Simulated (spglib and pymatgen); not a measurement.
This cell was written in a non-standard basis with a shifted origin.

```yaml
crystal:
  lattice:
    - [5.62873, 0.87991, 1.35519]
    - [1.63775, 4.97437, 2.62046]
    - [2.84952, -2.08020, 2.16788]
  atoms:
    - { symbol: B, position: [0.68573, 0.04259, 0.41785] }
    - { symbol: B, position: [0.68573, 0.34248, 0.41785] }
    - { symbol: B, position: [0.08595, 0.34248, 0.01763] }
    - { symbol: B, position: [0.38584, 0.34248, 0.41785] }
    - { symbol: B, position: [0.08595, 0.64237, 0.01763] }
    - { symbol: B, position: [0.38584, 0.34248, 0.01763] }
    - { symbol: Pr, position: [0.38584, 0.84248, 0.21774] }
```

Reduce this cell to its standard setting and name the space group.

Cubic, point group m-3m, Pearson symbol cP7; the primitive cell holds 7 atoms. Sites, in one of the equivalent choices of origin:

Space group Pm-3m (No. 221); a = b = c = 4.141 Å, α = β = γ = 90.00°

| atom | site | symmetry | x | y | z |
|---|---|---|---|---|---|
| Pr | 1a | m-3m | 0.0000 | 0.0000 | 0.0000 |
| B | 6f | 4m.m | 0.2001 | 0.5000 | 0.5000 |

Structure: Materials Project mp-12762, relaxed with DFT. Analysis: spglib and pymatgen, 0.01 Å.
